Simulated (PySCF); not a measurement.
Gas-phase reaction: 6 CH3SiH + 2 H2 = 3 Si2H6 + 2 C3H5 (allyl)

Computed with PySCF and rigid-rotor harmonic-oscillator thermochemistry at 1 bar. S°(298 K) at PBE0/def2-TZVP differs from the NASA 1993 table for C3H5 (allyl) (-17 J/mol/K); whether the harmonic model or the table's entry is off was not settled. † marks an energy on the PBE0/def2-TZVP geometry and frequencies. MP2 and CCSD(T) freeze the core. Open shells (unrestricted): C3H5 (allyl) (multiplicity 2); the rest are closed-shell singlets. CH3SiH: computed as isolated molecules; such fragments, hydroxides, amides, oligomers or adducts are transient or little studied in the gas. MP2 isn't extrapolated to the basis-set limit; its ΔH°(298 K) is -699.9 kJ in def2-SVP and -671.7 kJ in def2-TZVPP. CCSD(T) isn't extrapolated to the basis-set limit; its ΔH°(298 K) is -705.8 kJ in def2-SVP and -687.0 kJ in def2-TZVPP. The harmonic model lacks anharmonicity and excited electronic states, which grow with temperature; levels with a mode under 35 cm⁻¹ are left out. Internal rotation in CH3SiH, Si2H6 is treated as a harmonic vibration of one conformer, which makes the entropy rough. Warning, spin contamination: C3H5 (allyl) (CCSD(T)/def2-TZVPP†, HF/def2-TZVP†, MP2/def2-SVP†, MP2/def2-TZVPP†).

ΔH° and ΔS° at 298 K: BLYP/def2-TZVP† -668 kJ, -490 J/K; CCSD(T)/def2-TZVPP† -687 kJ, -490 J/K; HF/def2-TZVP† -867 kJ, -490 J/K; MP2/def2-SVP† -700 kJ, -490 J/K; MP2/def2-TZVPP† -672 kJ, -490 J/K; PBE/def2-TZVP† -727 kJ, -490 J/K.

**Question.** With the heat capacities included, give log10 K (1 bar) at 600, 1000, 1200, 1400, 2000 K from BLYP/def2-TZVP†, CCSD(T)/def2-TZVPP†, HF/def2-TZVP†, MP2/def2-SVP†, MP2/def2-TZVPP†, PBE/def2-TZVP†.

**Answer.** 
| T (K) | BLYP/def2-TZVP† | CCSD(T)/def2-TZVPP† | HF/def2-TZVP† | MP2/def2-SVP† | MP2/def2-TZVPP† | PBE/def2-TZVP† |
|---|---|---|---|---|---|---|
| 600 | 32.4 | 34.0 | 49.7 | 35.1 | 32.7 | 37.5 |
| 1000 | 9.2 | 10.2 | 19.6 | 10.9 | 9.4 | 12.3 |
| 1200 | 3.5 | 4.4 | 12.2 | 4.9 | 3.7 | 6.1 |
| 1400 | -0.5 | 0.2 | 7.0 | 0.7 | -0.3 | 1.7 |
| 2000 | -7.5 | -7.0 | -2.3 | -6.6 | -7.4 | -5.9 |
